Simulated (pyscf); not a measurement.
disiloxane (H₃Si–O–SiH₃) + H₂S → H₃Si–SH + silanol (HO–SiH₃) (four-centre exchange; singlet surface; O–Si, H–S broken, S–Si, H–O formed). Single points on ωB97X-D3(BJ)/def2-SVP structures (PySCF, gas phase). Rate constants from transition-state theory, ωB97M-D3(BJ)/def2-TZVP energies (ideal gas, 1 atm, RRHO with modes under 100 cm⁻¹ raised to 100, one conformer, R ln 2 for chiral ones without a mode under 150 cm⁻¹; no tunnelling), k in cm³ molecule⁻¹ s⁻¹.

```
T (K)  1000/T  log10 k
-----  ------  -------
298     3.354   -39.86
600     1.667   -26.92
900     1.111        ?
1200    0.833   -20.10
```

Fit an Arrhenius line to the three values, give the activation energy, and predict k at 900 K.

Least squares gives log10 k = -13.71 − 7.81 × 1000/T, so Ea = 7.81 × ln 10 × 1.987 = 35.7 kcal/mol, against an electronic barrier of 33.0. At 900 K the line gives -22.39; the computed value is -22.45 (ΔG‡ = 69.2 kcal/mol), a factor 1.2 under the line, since the plot is curved. On the product side the descent ends in a complex (not fully relaxed), 5.0 kcal/mol under the separated species and 25.7 kcal/mol under the saddle at ωB97X-D3(BJ)/def2-TZVP. One saddle was located; it need not be the lowest between these sides.
